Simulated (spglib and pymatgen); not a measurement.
VIr: orthorhombic, a = 5.7498 Å, b = 6.7281 Å, c = 2.8192 Å, α = 90.00°, β = 90.00°, γ = 90.00°.

Give the spacings of the planes (-1 1 2) and (-2 3 0) and the angle between them.

d(-1 1 2) = 1.342 Å, d(-2 3 0) = 1.768 Å, angle between normals 72.5°; both lie in the zone [-6 -4 -1].

Give the spacings of the planes (-1 1 1) and (1 -1 2) and the angle between them.

d(-1 1 1) = 2.369 Å, d(1 -1 2) = 1.342 Å, angle between normals 50.7°; both lie in the zone [110].

Give the spacings of the planes (0 2 -1) and (-1 1 2) and the angle between them.

d(0 2 -1) = 2.161 Å, d(-1 1 2) = 1.342 Å, angle between normals 127.0°; both lie in the zone [512].

Coordinates from mp-569250 of the Materials Project (computed, not measured). By spglib and pymatgen, symprec 0.01 Å.
